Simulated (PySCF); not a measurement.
B(AsH2)(H)(OMe) (CH6AsBO), SMILES COB[AsH2].

The structure is a stationary point at PBE-D3(BJ)/def2-SVP. The structure was generated by enumeration, and PubChem lists no compound with its InChIKey, so it may never have been made. One conformer was computed; it need not be the lowest.

Method: PBE-D3(BJ)/def2-SVP (PySCF 2.14.0).

Frequencies are harmonic and unscaled.

| mode | ν (cm⁻¹) | IR (km/mol) | moving atoms (share of kinetic energy) |
|---|---|---|---|
| 1 | 127 | 0.8 | H 86 % |
| 2 | 152 | 2.7 | H 35 %, O 32 %, C 17 %, B 12 % |
| 3 | 166 | 1.0 | H 55 %, B 20 %, O 16 % |
| 4 | 187 | 2.0 | H 36 %, B 24 %, O 21 %, C 13 % |
| 5 | 295 | 4.8 | O 30 %, C 29 %, As 22 %, H 16 % |
| 6 | 510 | 9.6 | H 80 %, B 9 % |
| 7 | 567 | 10.8 | H 78 %, B 14 % |
| 8 | 720 | 8.7 | H 57 %, B 37 % |
| 9 | 826 | 5.9 | H 65 %, B 32 % |
| 10 | 955 | 18.8 | H 89 % |
| 11 | 965 | 73.8 | H 31 %, C 30 %, O 27 %, B 12 % |
| 12 | 1072 | 12.6 | H 67 %, C 13 %, B 11 %, O 9 % |
| 13 | 1139 | 1.1 | H 76 %, C 19 % |
| 14 | 1144 | 53.6 | H 69 %, C 17 % |
| 15 | 1335 | 350.1 | B 32 %, H 29 %, O 26 %, C 12 % |
| 16 | 1414 | 4.4 | H 97 % |
| 17 | 1415 | 9.8 | H 92 % |
| 18 | 1441 | 78.5 | H 66 %, O 17 %, B 14 % |
| 19 | 2137 | 69.1 | H 99 % |
| 20 | 2159 | 79.2 | H 99 % |
| 21 | 2488 | 138.2 | H 91 %, B 9 % |
| 22 | 2954 | 59.6 | H 98 % |
| 23 | 3053 | 17.9 | H 90 %, C 10 % |
| 24 | 3061 | 15.2 | H 90 %, C 10 % |
